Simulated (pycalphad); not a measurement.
Source of the numbers: pycalphad with the COST 507 light-alloy database (1999); pressure 1 atm. The database dates from 1999; later assessments differ in places, in temperatures and in the compounds included. Kinetics are ignored, which matters at the lower temperatures.

**Mg-10.58Li-9.18Al (at.%): equilibrium cooling sequence**

```tsv
T (K)	phases above	phases below
846.8	LIQUID	HCP_A3 + LIQUID
689.8	HCP_A3 + LIQUID	ALLI + HCP_A3 + LIQUID
688.0	ALLI + HCP_A3 + LIQUID	ALLI + HCP_A3
```

Changes were sought between steps of 25 K, so a narrower field can be missed.

Database names, with the compositions (at.%) that they take in these runs: ALLI: Li 49 Al 48 Mg 1-3. HCP_A3 is hcp.
